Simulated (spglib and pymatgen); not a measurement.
Data:

```yaml
crystal:
  lattice:
    - [4.36869, 0.00000, 0.00000]
    - [0.00000, 5.17856, 0.00000]
    - [0.00000, 0.00000, 9.02300]
  atoms:
    - { symbol: In, position: [0.50000, 0.50000, 0.33250] }
    - { symbol: In, position: [0.50000, 0.00000, 0.83520] }
    - { symbol: In, position: [0.50000, 0.00000, 0.16630] }
    - { symbol: Ni, position: [0.00000, 0.50000, 0.50130] }
    - { symbol: Ni, position: [0.00000, 0.00000, 0.00010] }
    - { symbol: Ni, position: [0.00000, 0.74990, 0.25050] }
    - { symbol: Ni, position: [0.00000, 0.25010, 0.25050] }
    - { symbol: Ni, position: [0.00000, 0.25110, 0.74880] }
    - { symbol: Ni, position: [0.00000, 0.74890, 0.74880] }
    - { symbol: Sn, position: [0.50000, 0.50000, 0.66640] }
    - { symbol: Sn, position: [0.00000, 0.50000, 0.00160] }
    - { symbol: Sn, position: [0.00000, 0.00000, 0.49800] }
```

Problem. What is the symmetry of this crystal? Give space group, standard cell and sites.

Solution. Orthorhombic, point group mm2, Pearson symbol oP12; the primitive cell holds 12 atoms. Sites, in one of the equivalent choices of origin:

Space group Pmm2 (No. 25); a = 4.369 Å, b = 5.179 Å, c = 9.023 Å, α = β = γ = 90.00°

```
atom  site  symmetry       x       y       z
----  ----  --------  ------  ------  ------
In      1d       mm2  0.5000  0.5000  0.3325
In      1c       mm2  0.5000  0.0000  0.8352
In      1c       mm2  0.5000  0.0000  0.1663
Ni      1b       mm2  0.0000  0.5000  0.5013
Ni      1a       mm2  0.0000  0.0000  0.0001
Ni      2g       m..  0.0000  0.2501  0.2505
Ni      2g       m..  0.0000  0.2511  0.7488
Sn      1d       mm2  0.5000  0.5000  0.6664
Sn      1b       mm2  0.0000  0.5000  0.0016
Sn      1a       mm2  0.0000  0.0000  0.4980
```

Coordinates from mp-1223749 of the Materials Project (computed, not measured). Analysis: spglib and pymatgen, 0.01 Å.
